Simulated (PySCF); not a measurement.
PySCF input for Si(Br)(OH)3 (BrH₃O₃Si), SMILES O[Si](O)(O)Br, TDDFT-PBE/def2-SVPD. Geometry: PBE-D3(BJ)/def2-SVP. The values are those of a single conformer.

```python
import numpy as np
from pyscf import gto, scf, dft, tdscf

mol = gto.M(
    atom='''
    O     0.19220216   -2.01551006   -0.56830681
    Si   -0.52603574   -0.67228264    0.07904907
    O    -0.84660610   -0.93644421    1.68114990
    O    -1.94112219   -0.36506836   -0.72255732
    Br    0.85881102    1.09721883   -0.12915860
    H     0.51578979   -1.91452516   -1.48047292
    H    -0.06396975   -1.00893918    2.25488434
    H    -2.38149667    0.46894337   -0.48283362
    ''',
    basis='def2-SVPD',
    charge=0,
    spin=0,
    max_memory=1600,
    verbose=4,
)
mf = dft.RKS(mol, xc='pbe').density_fit(auxbasis='def2-universal-jkfit')
mf.grids.level = 3
mf.conv_tol = 1e-9
mf.max_cycle = 100
mf.kernel()
mf.grids = dft.Grids(mol).set(level=1).build(with_non0tab=True)  # coarser grid for the response kernel
td = tdscf.TDDFT(mf)
td.singlet = True
td.nstates = 10
td.conv_tol = 1e-4
td.positive_eig_threshold = 1e-6
td.kernel(x0=td.get_init_guess(mf, 15))
td.analyze()
tt = tdscf.TDA(mf)
tt.singlet = False
tt.nstates = 4
tt.conv_tol = 1e-4
tt.positive_eig_threshold = 1e-6
tt.kernel(x0=tt.get_init_guess(mf, 9))
tt.analyze(verbose=3)
```

It prints:

```
PySCF version 2.14.0

[INPUT] verbose = 4
[INPUT] num. atoms = 8
[INPUT] num. electrons = 76
[INPUT] charge = 0
[INPUT] spin (= nelec alpha-beta = 2S) = 0
[INPUT] symmetry False subgroup None
[INPUT] Mole.unit = angstrom
[INPUT] Symbol           X                Y                Z      unit          X                Y                Z       unit  Magmom
[INPUT]  1 O      0.192202160000  -2.015510060000  -0.568306810000 AA    0.363209442950  -3.808762014706  -1.073944225625 Bohr   0.0
[INPUT]  2 Si    -0.526035740000  -0.672282640000   0.079049070000 AA   -0.994063480333  -1.270430067900   0.149381092702 Bohr   0.0
[INPUT]  3 O     -0.846606100000  -0.936444210000   1.681149900000 AA   -1.599853664386  -1.769623087835   3.176912885340 Bohr   0.0
[INPUT]  4 O     -1.941122190000  -0.365068360000  -0.722557320000 AA   -3.668189313416  -0.689879217144  -1.365435444100 Bohr   0.0
[INPUT]  5 Br     0.858811020000   1.097218830000  -0.129158600000 AA    1.622917620558   2.073443087416  -0.244074380632 Bohr   0.0
[INPUT]  6 H      0.515789790000  -1.914525160000  -1.480472920000 AA    0.974701440947  -3.617928210989  -2.797688353635 Bohr   0.0
[INPUT]  7 H     -0.063969750000  -1.008939180000   2.254884340000 AA   -0.120885307757  -1.906618726543   4.261113845171 Bohr   0.0
[INPUT]  8 H     -2.381496670000   0.468943370000  -0.482833620000 AA   -4.500376472864   0.886174537231  -0.912423305532 Bohr   0.0

nuclear repulsion = 446.132850516234
number of shells = 64
number of NR pGTOs = 254
number of NR cGTOs = 158
basis = def2-SVPD
ecp = {}


[settings echo left out]
init E= -3089.36879390056
  HOMO = -0.311512124389185  LUMO = -0.0741761685494882  gap/eV = 6.45824
cycle= 1 E= -3089.70579771676  delta_E= -0.337  |g|= 1.26  |ddm|= 3.99
  HOMO = -0.134399761410922  LUMO = -0.0191321900294152  gap/eV = 3.13659
cycle= 2 E= -3088.33156181082  delta_E= 1.37  |g|= 2.85  |ddm|= 4.64
  HOMO = -0.23884687330786  LUMO = -0.0496152428540446  gap/eV = 5.14925
cycle= 3 E= -3089.99273091931  delta_E= -1.66  |g|= 0.176  |ddm|=  3.6
  HOMO = -0.285402184701017  LUMO = -0.0491670389436285  gap/eV = 6.42829
cycle= 4 E= -3089.9992912339  delta_E= -0.00656  |g|= 0.135  |ddm|= 0.56
  HOMO = -0.272954747788088  LUMO = -0.0488422498757086  gap/eV = 6.09841
cycle= 5 E= -3090.0042202276  delta_E= -0.00493  |g|= 0.0252  |ddm|= 0.207
  HOMO = -0.268998196936238  LUMO = -0.0472888592943859  gap/eV = 6.03302
cycle= 6 E= -3090.00435383092  delta_E= -0.000134  |g|= 0.00788  |ddm|= 0.0543
  HOMO = -0.269351479675218  LUMO = -0.0477760364579147  gap/eV = 6.02937
cycle= 7 E= -3090.00437083714  delta_E= -1.7e-05  |g|= 0.00166  |ddm|= 0.013
  HOMO = -0.269348502831704  LUMO = -0.0477906956908725  gap/eV = 6.02890
cycle= 8 E= -3090.00437147164  delta_E= -6.34e-07  |g|= 0.000351  |ddm|= 0.00276
  HOMO = -0.269349539435225  LUMO = -0.0477900782064591  gap/eV = 6.02894
cycle= 9 E= -3090.00437148682  delta_E= -1.52e-08  |g|= 0.000211  |ddm|= 0.000488
  HOMO = -0.269350472578182  LUMO = -0.0477902739447131  gap/eV = 6.02896
cycle= 10 E= -3090.00437149529  delta_E= -8.47e-09  |g|= 1.63e-05  |ddm|= 0.000211
  HOMO = -0.269351444480783  LUMO = -0.0477903688186472  gap/eV = 6.02898
cycle= 11 E= -3090.00437149535  delta_E= -6.05e-11  |g|= 4.48e-06  |ddm|= 3.36e-05
  HOMO = -0.269350855181601  LUMO = -0.0477903958422492  gap/eV = 6.02897
Extra cycle  E= -3090.00437149535  delta_E= 1.36e-12  |g|= 4.41e-06  |ddm|= 1.23e-05
converged SCF energy = -3090.00437149535
tot grids = 36704
Overwritten attributes  positive_eig_threshold  of <class 'pyscf.tdscf.rks.CasidaTDDFT'>


******** <class 'pyscf.tdscf.rks.CasidaTDDFT'> for <class 'pyscf.df.df_jk.DFRKS'> ********
nstates = 10 singlet
deg_eia_thresh = 1.000e-03
wfnsym = None
conv_tol = 0.0001
eigh lindep = 1e-12
eigh level_shift = 0
eigh max_cycle = 100


Excitation energies (eV)
[6.10961132 6.11167001 6.94652126 7.22219582 7.24263769 7.24330061
 7.32531759 7.32805786 7.38470221 7.38720126]

** Singlet excitation energies and oscillator strengths **
Excited State   1:      6.10961 eV    202.93 nm  f=0.0273
      38 -> 39       -0.70404
Excited State   2:      6.11167 eV    202.86 nm  f=0.0276
      37 -> 39       -0.70404
Excited State   3:      6.94652 eV    178.48 nm  f=0.0654
      36 -> 39        0.67696
      37 -> 41        0.12536
      38 -> 42       -0.12572
Excited State   4:      7.22220 eV    171.67 nm  f=0.0017
      37 -> 42       -0.46039
      38 -> 41       -0.51565
      38 -> 42        0.10823
Excited State   5:      7.24264 eV    171.19 nm  f=0.0014
      34 -> 39        0.13427
      37 -> 41        0.37676
      37 -> 42        0.31423
      38 -> 40       -0.14285
      38 -> 41       -0.26252
      38 -> 42        0.37332
Excited State   6:      7.24330 eV    171.17 nm  f=0.0015
      35 -> 39       -0.13765
      37 -> 40       -0.11639
      37 -> 41        0.29117
      37 -> 42       -0.39435
      38 -> 41        0.36220
      38 -> 42        0.29771
Excited State   7:      7.32532 eV    169.25 nm  f=0.0044
      35 -> 39        0.34994
      37 -> 40        0.23237
      37 -> 41        0.13187
      38 -> 40        0.51747
      38 -> 42        0.13935
Excited State   8:      7.32806 eV    169.19 nm  f=0.0038
      34 -> 39        0.33761
      35 -> 39        0.10346
      37 -> 40        0.51541
      37 -> 42       -0.14081
      38 -> 40       -0.23194
      38 -> 41        0.14767
Excited State   9:      7.38470 eV    167.89 nm  f=0.0318
      35 -> 39        0.58127
      37 -> 40       -0.25673
      38 -> 40       -0.28981
Excited State  10:      7.38720 eV    167.84 nm  f=0.0318
      34 -> 39        0.58944
      37 -> 40       -0.28458
      38 -> 40        0.24142

** Transition electric dipole moments (AU) **
state          X           Y           Z        Dip. S.      Osc.
  1        -0.3191      0.2627      0.1088      0.1827      0.0273
  2        -0.1099      0.0361     -0.4136      0.1845      0.0276
  3         0.3788      0.4874     -0.0577      0.3844      0.0654
  4        -0.0566     -0.0813      0.0084      0.0099      0.0017
  5         0.0654     -0.0399      0.0479      0.0082      0.0014
  6        -0.0362      0.0356      0.0764      0.0084      0.0015
  7         0.0802     -0.0462      0.1267      0.0246      0.0044
  8        -0.0882      0.0744      0.0887      0.0212      0.0038
  9         0.2680     -0.1749      0.2712      0.1760      0.0318
 10        -0.1928      0.2041      0.3113      0.1757      0.0318

** Transition velocity dipole moments (imaginary part, AU) **
state          X           Y           Z        Dip. S.      Osc.
  1        -0.0722      0.0594      0.0244      0.0093      0.0277
  2        -0.0247      0.0080     -0.0935      0.0094      0.0280
  3         0.0960      0.1236     -0.0146      0.0247      0.0645
  4        -0.0143     -0.0205      0.0021      0.0006      0.0016
  5         0.0166     -0.0103      0.0113      0.0005      0.0013
  6        -0.0085      0.0086      0.0195      0.0005      0.0013
  7         0.0194     -0.0108      0.0333      0.0016      0.0040
  8        -0.0232      0.0193      0.0212      0.0014      0.0034
  9         0.0732     -0.0477      0.0747      0.0132      0.0325
 10        -0.0531      0.0561      0.0849      0.0132      0.0324

** Transition magnetic dipole moments (imaginary part, AU) **
state          X           Y           Z
  1        -0.0978      0.0238     -0.4381
  2         0.3416     -0.2778     -0.0917
  3         0.2494      0.3225     -0.0369
  4         0.0492      0.0551     -0.0023
  5        -0.0271      0.0384      0.1632
  6        -0.1341      0.1062     -0.0353
  7        -0.0540      0.0752      0.2954
  8        -0.2412      0.1815     -0.1016
  9         0.1306     -0.1595     -0.4548
 10         0.3861     -0.2355      0.1913
Overwritten attributes  positive_eig_threshold  of <class 'pyscf.tdscf.rks.TDA'>


******** <class 'pyscf.tdscf.rks.TDA'> for <class 'pyscf.df.df_jk.DFRKS'> ********
nstates = 4 triplet
deg_eia_thresh = 1.000e-03
wfnsym = None
conv_tol = 0.0001
eigh lindep = 1e-12
eigh level_shift = 0
eigh max_cycle = 100


Excitation energies (eV)
[5.92408784 5.92596916 6.66647545 6.98581992]

** Triplet excitation energies and oscillator strengths **
Excited State   1:      5.92409 eV    209.29 nm  f=0.0000
Excited State   2:      5.92597 eV    209.22 nm  f=0.0000
Excited State   3:      6.66648 eV    185.98 nm  f=0.0000
Excited State   4:      6.98582 eV    177.48 nm  f=0.0000
```

Self-consistency was reached.
